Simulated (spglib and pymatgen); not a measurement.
A powder of Mg$_{3}$BH$_{3}$O$_{6}$ is hexagonal.

Simulated powder pattern, Cu Kα, λ = 1.54184 Å (kinematic, ideal powder, no thermal factors, no anomalous dispersion; the 18 strongest lines at most, above 1 %, up to 2θ = 90°):

```json
[
 {"2θ (°)": "11.21", "I/Imax (%)": "48"},
 {"2θ (°)": "19.47", "I/Imax (%)": "55"},
 {"2θ (°)": "29.94", "I/Imax (%)": "28"},
 {"2θ (°)": "30.08", "I/Imax (%)": "18"},
 {"2θ (°)": "34.07", "I/Imax (%)": "38"},
 {"2θ (°)": "34.19", "I/Imax (%)": "34"},
 {"2θ (°)": "36.09", "I/Imax (%)": "100"},
 {"2θ (°)": "41.23", "I/Imax (%)": "31"},
 {"2θ (°)": "41.33", "I/Imax (%)": "49"},
 {"2θ (°)": "45.98", "I/Imax (%)": "13"},
 {"2θ (°)": "49.04", "I/Imax (%)": "53"},
 {"2θ (°)": "50.38", "I/Imax (%)": "17"},
 {"2θ (°)": "50.47", "I/Imax (%)": "19"},
 {"2θ (°)": "54.60", "I/Imax (%)": "20"},
 {"2θ (°)": "57.49", "I/Imax (%)": "31"},
 {"2θ (°)": "58.53", "I/Imax (%)": "23"},
 {"2θ (°)": "61.06", "I/Imax (%)": "46"},
 {"2θ (°)": "89.52", "I/Imax (%)": "13"}
]
```

### Question
Index the lines and give the lattice centring and cell parameters.

### Answer
Centring P, a = 9.116 Å, b = 9.116 Å, c = 3.206 Å, α = 90.00°, β = 90.00°, γ = 120.00°. Lines: 11.21° (1 0 -1 0), 19.47° (1 1 -2 0), 29.94° (2 1 -3 0)+(1 2 -3 0), 30.08° (1 0 -1 1), 34.07° (3 0 -3 0), 34.19° (1 1 -2 1), 36.09° (2 0 -2 1), 41.23° (3 1 -4 0)+(1 3 -4 0), 41.33° (1 2 -3 1)+(2 1 -3 1), 45.98° (4 0 -4 0), 49.04° (2 2 -4 1), 50.38° (3 2 -5 0)+(2 3 -5 0), 50.47° (1 3 -4 1)+(3 1 -4 1), 54.60° (4 0 -4 1), 57.49° (0002), 58.53° (2 3 -5 1)+(3 2 -5 1), 61.06° (1 4 -5 1)+(4 1 -5 1), 89.52° (6 2 -8 0)+(2 6 -8 0). The structure behind the pattern has space group P6₃/m (No. 176); the lines alone need not fix it.

Structure: Materials Project mp-554719, relaxed with DFT. Worked out with spglib and pymatgen to 0.01 Å.
